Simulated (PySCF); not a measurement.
Gas-phase reaction: AlH3 + 2 Al(CH3)3 → 3 AlH(CH3)2

Computed with PySCF and rigid-rotor harmonic-oscillator thermochemistry at 1 bar. † marks an energy on the PBE0/def2-TZVP geometry and frequencies; other levels use their own. 6-31G* has spherical d functions here. All species are closed-shell singlets. AlH3, AlH(CH3)2: computed as isolated molecules; such fragments, hydroxides, amides, oligomers or adducts are transient or little studied in the gas.

```
level               ΔH°(298 K), kJ
------------------  --------------
HF/6-31G*                      [?]
PBE/def2-SVP                    -5
PBE/def2-TZVP†                 [?]
PBE0/def2-TZVP                  -4
ωB97X-V/def2-TZVP†              -1
```

**Question.** What belongs in the gaps?

**Answer.** 
- HF/6-31G*, ΔH°(298 K), kJ: -4
- PBE/def2-TZVP†, ΔH°(298 K), kJ: -4
